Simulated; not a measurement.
## Refining one setting for SnO (P1, 4 atoms in the cell)

```yaml
crystal:
  lattice:
    - [3.81370, 0.00000, 0.00000]
    - [0.00000, 3.81370, 0.00000]
    - [0.00000, 0.00000, 4.88691]
  atoms:
    - { symbol: Sn, position: [0.99942, 0.49014, 0.23622] }
    - { symbol: Sn, position: [0.49885, 0.00336, 0.75788] }
    - { symbol: O, position: [0.50405, 0.50601, 0.00927] }
    - { symbol: O, position: [0.99768, 0.00049, 0.99662] }
```

Method of the run: PBE0, PAW files made with PBE (plane waves).

The starting cell comes from a database of computed structures (which also holds hypothetical and non-ambient phases and stackings), without a prior relaxation at this level. Its atoms were displaced at random from the sites of space group no. 129. The program's pressure includes its estimate of the finite-basis (Pulay) stress. Another mesh or the band path of this cell gives a smaller gap, so this value is not converged in the mesh.

Held fixed: basis.ecutwfc = 420 eV; kpoints.mp_grid.shift = 0.5 0.5 0.5; hamiltonian.xc = pbe0; hamiltonian.pseudopotentials = {kind: paw} (the program's default PAW files); scf.occupations.method = gaussian; scf.occupations.width = 0.02 eV.

ΔF is the free energy per atom less that of the last row (6 6 5).

| kpoints.mp_grid.grid | ΔF (meV/atom) | pressure (GPa) | largest force (eV/Å) | gap on the mesh (eV) | k-points | iterations | rough core time (s) |
|---|---|---|---|---|---|---|---|
| 3 3 2 | 5.8 | -1.69 | 0.888 | 2.857 | 9 | 21 | 40 |
| 3 3 3 | 7.8 | -1.59 | 0.940 | 2.076 | 14 | 18 | 50 |
| 4 4 3 | -0.66 | -1.98 | 0.858 | 2.399 | 24 | 20 | 90 |
| 6 6 5 | 0.00 | -1.99 | 0.844 | 1.589 | 90 | 22 | 400 |

Pressure within 0.2 GPa of the last row: from kpoints.mp_grid.grid = 4 4 3 on; the one before it is off by 0.41 GPa. Only the last setting checks this, so the series should go further.

Gap on the mesh within 0.01 eV of the last row: only the last setting itself: the one before it still differs by 0.81 eV, so the series does not show convergence to this tolerance.

Gaps are taken between levels on the mesh.

Keys are those of the program.
